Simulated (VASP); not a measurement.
# Hg2Te with PBEsol + D3: from relaxation to properties, part 3 of 5

Aim: relax Hg2Te, then compute properties on the relaxed cell. The cell is invented: other elements were put on sites of a known structure type. It may not be a known or stable phase.

VASP 6.6.1; PBEsol with D3; plane waves and PAW (Hg, Te); invented cell.

So far. Step 3 (Relaxing cell and atoms (PBEsol + D3)): It ends with a largest force of 0.007 eV/Å and a pressure of 0.03 GPa. Step 4 (Single point with fields (PBEsol + D3)): In this run the pressure is 0.10 GPa, small enough to go on.

The database entry behind the starting cell has ideal inner coordinates that were not refined, so it need not match the best structure at ambient conditions.

### 5. Bands along the symmetry lines (PBEsol + D3)

Levels along the symmetry lines show where the bands peak and cross; KPOINTS_OPT computes them in the converged potential.

Input file INCAR:

```
SYSTEM = Hg2Te
PREC = Accurate
ENCUT = 400
EDIFF = 1E-06
NELM = 100
ISMEAR = 1
SIGMA = 0.2
LREAL = .FALSE.
ALGO = Normal
GGA = PS
IVDW = 11
NBANDS = 28
LORBIT = 11
LWAVE = .FALSE.
LCHARG = .FALSE.
```

Input file POSCAR:

```
Hg2Te
1.0
    4.2219347103      0.0000000000      0.0000000000
   -2.1109673552      3.6563027191      0.0000000000
    0.0000000000      0.0000000000      4.9593500930
Hg Te
2 1
Direct
    0.3333333300      0.6666666700      0.3367818581
    0.6666666700      0.3333333300      0.6632181419
    0.0000000000      0.0000000000      0.0000000000
```

Input file KPOINTS:

```
Automatic mesh
0
Gamma
6 6 5
0 0 0
```

Input file KPOINTS_OPT:

```
Line mode
16
Line-mode
Reciprocal
  0.00000000   0.00000000   0.00000000 GAMMA
  0.50000000   0.00000000   0.00000000 M

  0.50000000   0.00000000   0.00000000 M
  0.33333333   0.33333333   0.00000000 K

  0.33333333   0.33333333   0.00000000 K
  0.00000000   0.00000000   0.00000000 GAMMA

  0.00000000   0.00000000   0.00000000 GAMMA
  0.00000000   0.00000000   0.50000000 A

  0.00000000   0.00000000   0.50000000 A
  0.50000000   0.00000000   0.50000000 L

  0.50000000   0.00000000   0.50000000 L
  0.33333333   0.33333333   0.50000000 H

  0.33333333   0.33333333   0.50000000 H
  0.00000000   0.00000000   0.50000000 A

  0.50000000   0.00000000   0.50000000 L
  0.50000000   0.00000000   0.00000000 M

  0.33333333   0.33333333   0.00000000 K
  0.33333333   0.33333333   0.50000000 H
```

The projector-augmented-wave data sets are Hg and Te (PBE family, release 64).

Launch:

```console
$ mpirun -np 1 vasp_std
```

The log of the run:

```text
[... set-up lines as in an earlier step ...]
 entering main loop
       N       E                     dE             d eps       ncg     rms          rms(c)
DAV:   1     0.181227641834E+03    0.18123E+03   -0.11683E+04  1520   0.785E+02
DAV:   2     0.100779990621E+01   -0.18022E+03   -0.16824E+03  1644   0.235E+02
DAV:   3    -0.499789941606E+01   -0.60057E+01   -0.59583E+01  1788   0.440E+01
DAV:   4    -0.502801597782E+01   -0.30117E-01   -0.30106E-01  1708   0.312E+00
DAV:   5    -0.502833766379E+01   -0.32169E-03   -0.32168E-03  1708   0.338E-01    0.103E+01
DAV:   6    -0.467305774165E+01    0.35528E+00   -0.62030E-01  1736   0.783E+00    0.734E+00
DAV:   7    -0.466166975516E+01    0.11388E-01   -0.12193E-01  1724   0.176E+00    0.263E+00
DAV:   8    -0.465849281982E+01    0.31769E-02   -0.15415E-02  1644   0.110E+00    0.343E-01
DAV:   9    -0.465814860319E+01    0.34422E-03   -0.14034E-03  1700   0.328E-01    0.943E-02
DAV:  10    -0.465815728361E+01   -0.86804E-05   -0.10885E-04  1668   0.759E-02    0.401E-02
DAV:  11    -0.465816247372E+01   -0.51901E-05   -0.15076E-05  1776   0.277E-02    0.241E-02
DAV:  12    -0.465816138433E+01    0.10894E-05   -0.18881E-06  1348   0.116E-02    0.126E-02
DAV:  13    -0.465816132522E+01    0.59102E-07   -0.33767E-07   944   0.248E-03
   1 F= -.57341370E+01 E0= -.57336127E+01  d E =-.157289E-02
 Start KPOINTS_OPT (optional k-point list driver)
k-point batch [1-27\144]
       N       E                     dE             ncg
DAV:   1     0.364580592206E+04   -0.10880E+05     1512
DAV:   2    -0.132646920395E+04   -0.49723E+04     1688
DAV:   3    -0.148982399135E+04   -0.16335E+03     1756
DAV:   4    -0.149059165671E+04   -0.76767E+00     1708
DAV:   5    -0.149060001688E+04   -0.83602E-02     1700
DAV:   6    -0.149060016615E+04   -0.14928E-03     1744
DAV:   7    -0.149060016940E+04   -0.32455E-05     1484
DAV:   8    -0.149060016959E+04   -0.18722E-06     1172
[...]
k-point batch [136-144\144]
       N       E                     dE             ncg
DAV:   1     0.157046000067E+05   -0.68330E+04      504
DAV:   2     0.141047936870E+05   -0.15998E+04      584
DAV:   3     0.140528191608E+05   -0.51975E+02      556
DAV:   4     0.140525912263E+05   -0.22793E+00      540
DAV:   5     0.140525887437E+05   -0.24826E-02      540
DAV:   6     0.140525886980E+05   -0.45706E-04      548
DAV:   7     0.140525886970E+05   -0.99790E-06      436
```

The job ended after 1.8 min (1 MPI rank of Intel Xeon 6975P-C (Granite Rapids), shared host; peak memory 0.21 GiB).

From OUTCAR (step 5):

```text
   k-points           NKPTS =     27   k-points in BZ     NKDIM =     27   number of bands    NBANDS=     28

   NELECT =      30.0000    total number of electrons

 E-fermi :   4.1877

 k-point     1 :       0.0000    0.0000    0.0000
  band No.  band energies     occupation
    ...
     11      -2.0828      2.00000
     12      -0.6173      2.00000
     13       0.5262      2.00000
     14       4.2040      0.86214
     15       4.2040      0.86213
     16       7.4765     -0.00000
     17       8.1550     -0.00000
     18       8.1550     -0.00000
     19       8.6929      0.00000
     20      12.0013      0.00000
    ...

 Edisp (eV)   -1.07598

  Total       0.00882     0.00882     0.10700    -0.00000     0.00000     0.00000
  in kB       0.18468     0.18468     2.23934    -0.00000     0.00000     0.00000
  external pressure =        0.87 kB  Pullay stress =        0.00 kB

 POSITION                                       TOTAL-FORCE (eV/Angst)
 -----------------------------------------------------------------------------------
     -0.00000      2.43754      1.67022         0.000000     -0.000000      0.006491
      2.11097      1.21877      3.28913        -0.000000      0.000000     -0.006491
      0.00000      0.00000      0.00000        -0.000000      0.000000      0.000000
 -----------------------------------------------------------------------------------
    total drift:                                0.000000     -0.000000      0.000000

  FREE ENERGIE OF THE ION-ELECTRON SYSTEM (eV)
  ---------------------------------------------------
  free  energy   TOTEN  =        -5.7341369984 eV

  energy  without entropy=       -5.7325641085  energy(sigma->0) =       -5.73361270

[... 7 parts as in an earlier step ...]

[... 9 further parts left out ...]
```

Spin-orbit coupling is off here; with elements this heavy it splits and shifts levels by tenths of an eV or more.

Numbers from this step:

```yaml
bands: 28
pressure: 0.08696 GPa
```

The electronic bands at the labelled points (eV, zero at the Fermi level; # counts the bands kept):

```csv
point,#11,#12,#13,#14,#15,#16,#17,#18
Γ,-4.81,-3.66,0.02,0.02,3.29,3.97,3.97,4.51
0.53 of the way,-4.30,-3.06,-1.67,-1.19,0.84,4.32,5.39,5.48
M,-5.67,-1.96,-1.68,-1.65,0.46,1.44,5.40,6.24
0.47 of the way,-5.65,-3.80,-1.36,0.16,0.63,1.73,4.29,4.75
K,-5.32,-5.32,-0.97,1.35,1.35,2.19,2.76,2.76
0.47 of the way,-4.37,-3.18,-1.94,-1.40,1.77,3.89,4.51,4.82
Γ,-4.81,-3.66,0.02,0.02,3.29,3.97,3.97,4.51
0.47 of the way,-5.84,-1.76,-0.14,-0.14,2.81,4.47,4.47,4.68
A,-6.02,-0.33,-0.33,0.82,0.88,5.84,5.84,6.14
0.53 of the way,-5.96,-3.33,-0.51,-0.33,1.95,3.24,3.61,5.10
L,-4.86,-3.98,-3.92,-0.62,2.24,2.25,2.72,7.45
0.47 of the way,-4.59,-3.78,-3.68,-1.73,-0.13,3.73,5.05,7.20
H,-3.80,-3.80,-2.93,-2.49,-2.49,6.07,6.07,6.39
0.47 of the way,-5.82,-3.44,-1.29,-0.30,0.53,3.77,4.67,5.30
A,-6.02,-0.33,-0.33,0.82,0.88,5.84,5.84,6.14
jump to L,-4.86,-3.98,-3.92,-0.62,2.24,2.25,2.72,7.45
0.47 of the way,-5.35,-3.62,-2.19,-1.31,0.61,3.75,3.95,4.95
M,-5.67,-1.96,-1.68,-1.65,0.46,1.44,5.40,6.24
jump to K,-5.32,-5.32,-0.97,1.35,1.35,2.19,2.76,2.76
0.47 of the way,-4.82,-4.82,-1.97,-0.67,-0.67,3.82,4.87,4.87
H,-3.80,-3.80,-2.93,-2.49,-2.49,6.07,6.07,6.39
```

Of the projections kept (Hg, Te), the largest for each band there; the rest of the weight can lie on other orbitals:

| point | #11 | #12 | #13 | #14 | #15 | #16 | #17 | #18 |
| --- | --- | --- | --- | --- | --- | --- | --- | --- |
| Γ | Hg 0.73 | Hg 0.60 | Te 0.75 | Te 0.75 | Hg 0.63 | Hg 0.84 | Hg 0.84 | Hg 0.67 |
| M | Hg 0.89 | Te 0.70 | Hg 0.85 | Te 0.69 | Hg 0.63 | Hg 0.85 | Hg 0.62 | Hg 0.65 |
| K | Hg 0.75 | Hg 0.75 | Te 0.67 | Hg 0.63 | Hg 0.63 | Hg 0.74 | Hg 0.84 | Hg 0.84 |
| Γ | Hg 0.73 | Hg 0.60 | Te 0.75 | Te 0.75 | Hg 0.63 | Hg 0.84 | Hg 0.84 | Hg 0.67 |
| A | Hg 0.99 | Te 0.82 | Te 0.82 | Hg 0.64 | Te 0.67 | Hg 0.74 | Hg 0.74 | Hg 0.89 |
| L | Hg 0.72 | Te 0.51 | Hg 0.98 | Te 0.67 | Hg 0.62 | Hg 0.74 | Hg 0.89 | Te 0.53 |

There is no gap at this level.

### 6. Density of states (PBEsol + D3)

A density of states needs more k-points than a total energy; ISMEAR = -5 takes tetrahedra, and LORBIT projects the states on the PAW spheres. The mesh is finer than in the run before.

Changes to INCAR since step 5:

```diff
@@ -5,3 +5,3 @@
 NELM = 100
-ISMEAR = 1
+ISMEAR = -5
 SIGMA = 0.2
@@ -15 +15,2 @@
 LCHARG = .FALSE.
+NEDOS = 2001
```

POSCAR is that of step 5.

Input file KPOINTS:

```
Automatic mesh
0
Gamma
9 9 7
0 0 0
```

Launch:

```console
$ mpirun -np 1 vasp_std
```

The log of the run:

```text
[... set-up lines as in an earlier step ...]
 entering main loop
       N       E                     dE             d eps       ncg     rms          rms(c)
DAV:   1     0.182721201934E+03    0.18272E+03   -0.11547E+04  3872   0.783E+02
DAV:   2     0.888460757443E+00   -0.18183E+03   -0.17050E+03  4216   0.237E+02
DAV:   3    -0.501780759949E+01   -0.59063E+01   -0.58712E+01  4572   0.440E+01
DAV:   4    -0.504682112878E+01   -0.29014E-01   -0.29033E-01  4340   0.312E+00
DAV:   5    -0.504714628071E+01   -0.32515E-03   -0.32534E-03  4344   0.341E-01    0.101E+01
DAV:   6    -0.469911852340E+01    0.34803E+00   -0.62042E-01  4532   0.783E+00    0.732E+00
DAV:   7    -0.468905359848E+01    0.10065E-01   -0.11989E-01  4408   0.173E+00    0.267E+00
DAV:   8    -0.468543194575E+01    0.36217E-02   -0.13816E-02  4208   0.104E+00    0.346E-01
DAV:   9    -0.468524194891E+01    0.19000E-03   -0.11234E-03  4312   0.290E-01    0.871E-02
DAV:  10    -0.468523248187E+01    0.94670E-05   -0.87104E-05  4304   0.654E-02    0.363E-02
DAV:  11    -0.468522867856E+01    0.38033E-05   -0.12809E-05  4452   0.275E-02    0.221E-02
DAV:  12    -0.468523601881E+01   -0.73403E-05   -0.14712E-06  3120   0.106E-02    0.111E-02
DAV:  13    -0.468523809681E+01   -0.20780E-05   -0.43128E-07  2280   0.339E-03    0.242E-03
DAV:  14    -0.468523663037E+01    0.14664E-05   -0.52004E-08  2168   0.119E-03    0.495E-04
DAV:  15    -0.468523684743E+01   -0.21706E-06   -0.49068E-09  2140   0.540E-04
   1 F= -.57612125E+01 E0= -.57612125E+01  d E =0.000000E+00
 -----------------------------------------------------------------------------
|                                                                             |
|           W    W    AA    RRRRR   N    N  II  N    N   GGGG   !!!           |
|           W    W   A  A   R    R  NN   N  II  NN   N  G    G  !!!           |
|           W    W  A    A  R    R  N N  N  II  N N  N  G       !!!           |
|           W WW W  AAAAAA  RRRRR   N  N N  II  N  N N  G  GGG   !            |
|           WW  WW  A    A  R   R   N   NN  II  N   NN  G    G                |
|           W    W  A    A  R    R  N    N  II  N    N   GGGG   !!!           |
|                                                                             |
|     Tetrahedron method does not include variations of the Fermi             |
|     occupations, so forces and stress will be inaccurate. We suggest        |
|     using a different smearing scheme ISMEAR = 1 or 2 for metals in         |
|     relaxations.                                                            |
|                                                                             |
 -----------------------------------------------------------------------------
```

Elapsed: 71 s, on 1 MPI rank; peak memory 0.23 GiB.

OUTCAR, selected parts (step 6):

```text
   k-points           NKPTS =     69   k-points in BZ     NKDIM =     69   number of bands    NBANDS=     28

   NELECT =      30.0000    total number of electrons

 E-fermi :   4.2414

 k-point     1 :       0.0000    0.0000    0.0000
  band No.  band energies     occupation
    ...
     11      -2.0804      2.00000
     12      -0.6188      2.00000
     13       0.5298      2.00000
     14       4.2012      2.00000
     15       4.2012      2.00000
     16       7.4771      0.00000
     17       8.1541      0.00000
     18       8.1541      0.00000
     19       8.6967      0.00000
     20      12.0005      0.00000
    ...

 Edisp (eV)   -1.07598

  Total       0.05686     0.05686    -0.05793    -0.00000     0.00000    -0.00000
  in kB       1.18990     1.18990    -1.21246    -0.00000     0.00000    -0.00000
  external pressure =        0.39 kB  Pullay stress =        0.00 kB

 POSITION                                       TOTAL-FORCE (eV/Angst)
 -----------------------------------------------------------------------------------
     -0.00000      2.43754      1.67022         0.000000      0.000000     -0.036510
      2.11097      1.21877      3.28913        -0.000000     -0.000000      0.036510
      0.00000      0.00000      0.00000         0.000000      0.000000      0.000000
 -----------------------------------------------------------------------------------
    total drift:                                0.000000     -0.000000      0.000000

  FREE ENERGIE OF THE ION-ELECTRON SYSTEM (eV)
  ---------------------------------------------------
  free  energy   TOTEN  =        -5.7612125206 eV

  energy  without entropy=       -5.7612125206  energy(sigma->0) =       -5.76121252

[... 6 parts as in an earlier step ...]

[... 10 further parts left out ...]
```

With tetrahedra the forces and stress of a metal are not exact derivatives of the energy.

Numbers from this step:

| Quantity | Value |
| --- | --- |
| SCF cycles | 15 |
| irreducible k-points | 69 |
| free energy (TOTEN) | -5.761 eV |
| Fermi energy | 4.241 eV |
| pressure | 0.03891 GPa |
| DOS at the Fermi level | 0.9865 states/eV/cell |

The density of states has structure finer than the step of the table below, so its rows give means over 1 eV, whole bins alone (the curve runs from -12.0 to 7.99 eV). Peaks (eV: height): total -7.6: 19.3, -7.4: 15.2, -7.3: 16.1, -7.1: 13.9, -6.6: 17.5, -6.4: 18.1, -6.2: 22.2; Hg d -7.6: 15.9, -7.4: 12.3, -7.3: 13.2, -7.1: 11.6, -6.6: 16.1, -6.4: 16.5, -6.2: 20.7; Te s -11.4: 3.78.

States under -12.0 eV and over 8.0 eV are left out. Density of states against energy, zero at the Fermi level; means over each step; values in states/eV/cell:

```
energy (eV)  total    Hg d     Te s
        -11   1.11  0.0775    0.664
        -10      0       0        0
         -9      0       0        0
         -8   3.35    2.68  0.00269
         -7   10.4    8.74   0.0415
         -6   6.67    5.93   0.0323
         -5   1.51   0.502   0.0644
         -4   1.12   0.164   0.0269
         -3   1.11   0.120   0.0312
         -2   1.31   0.124   0.0144
         -1   1.74   0.167   0.0115
          0   1.23   0.105   0.0115
          1  0.996  0.0753   0.0146
          2  0.645  0.0316   0.0159
          3   1.21  0.0537   0.0346
          4   1.72  0.0813   0.0359
          5   1.86   0.105   0.0192
          6   1.18  0.0685  0.00927
          7   1.44   0.113  0.00613
```

The finer mesh and the other smearing move the Fermi level by +0.05 eV from the 6×6×5 run, one measure of the sampling error in the zero of the bands above.

### 7. Core levels (PBEsol + D3)

Core levels shift with the potential at each site, so they tell like atoms on unlike sites apart.

Input file INCAR:

```
SYSTEM = Hg2Te
PREC = Accurate
ENCUT = 400
EDIFF = 1E-06
NELM = 100
ISMEAR = 1
SIGMA = 0.2
LREAL = .FALSE.
ALGO = Normal
GGA = PS
IVDW = 11
NBANDS = 21
LORBIT = 11
LWAVE = .FALSE.
LCHARG = .FALSE.
ICORELEVEL = 1
```

POSCAR is that of step 6.

Input file KPOINTS:

```
Automatic mesh
0
Gamma
6 6 5
0 0 0
```

Launch:

```console
$ mpirun -np 1 vasp_std
```

The log of the run:

```text
[... set-up lines as in an earlier step ...]
 entering main loop
       N       E                     dE             d eps       ncg     rms          rms(c)
[... 13 cycles as in an earlier step ...]
   1 F= -.57341369E+01 E0= -.57336118E+01  d E =-.157540E-02
```

The job ended after 17 s (1 MPI rank; peak memory 0.18 GiB).

Parts of OUTCAR (step 7):

```text
   NELECT =      30.0000    total number of electrons

 the core state eigenenergies are
   1-  1s -83138.7554  2s -14726.3585  2p -12693.7884  3s  -3489.1027  3p  -2902.1462
       3d  -2285.8673  4s   -761.4883  4p   -569.1259  4d   -341.2310  4f    -88.5796
       5s   -110.7514  5p    -59.0750
   2-  1s -83138.7554  2s -14726.3585  2p -12693.7884  3s  -3489.1027  3p  -2902.1462
       3d  -2285.8673  4s   -761.4883  4p   -569.1259  4d   -341.2310  4f    -88.5796
       5s   -110.7514  5p    -59.0750
   3-  1s -31611.7466  2s  -4839.3079  2p  -4342.7061  3s   -955.5186  3p   -794.1766
       3d   -550.4262  4s   -155.0188  4p   -105.0584  4d    -32.3844

 E-fermi :   4.1877

 Edisp (eV)   -1.07598

[... 19 parts as in an earlier step ...]

[... 2 further parts left out ...]
```

These are scalar-relativistic Kohn-Sham levels of the ground state, with no core hole, so they are not binding energies.

Numbers from this step:

* SCF cycles: 13
* bands: 21
* irreducible k-points: 27
* free energy (TOTEN): -5.734 eV
* Fermi energy: 4.188 eV
* pressure: 0.1040 GPa

Kohn-Sham core levels. Core levels, by row:

```csv
atom,shell,level below the Fermi level (eV)
Hg1,1s,83143
Hg1,2s,14730
Hg1,2p,12698
Hg1,3s,3493
Hg1,3p,2906
Hg1,3d,2290
Hg1,4s,765.7
Hg1,4p,573.3
Hg1,4d,345.4
Hg1,4f,92.77
Hg1,5s,114.9
Hg1,5p,63.26
Hg2,1s,83143
Hg2,2s,14730
Hg2,2p,12698
Hg2,3s,3493
Hg2,3p,2906
Hg2,3d,2290
Hg2,4s,765.7
Hg2,4p,573.3
Hg2,4d,345.4
Hg2,4f,92.77
Hg2,5s,114.9
Hg2,5p,63.26
Te3,1s,31616
Te3,2s,4844
Te3,2p,4347
Te3,3s,959.7
Te3,3p,798.4
Te3,3d,554.6
Te3,4s,159.2
Te3,4p,109.2
Te3,4d,36.57
```

Atoms of one element give levels within 0.1 eV of each other.

[end of part 3 of 5]

[Lines on the potential files, build, host, timing and source positions are cut from VASP's logs without a mark.]

[Logs are printed without paths, hosts, clocks, repeated set-up lines and the standing remarks that a program may print on its own settings, such as how far it seeks lower states.]

[Hosts, paths, dates, database ids (printed as entryN), source tags and the programs' standing remarks are cut or masked in the printed files.]

[A measured line is paired with the nearest computed mode of its activity, which favours agreement.]

[In band tables of VASP the shares of atoms and orbitals are scaled to a sum of 1 inside the atoms' spheres.]
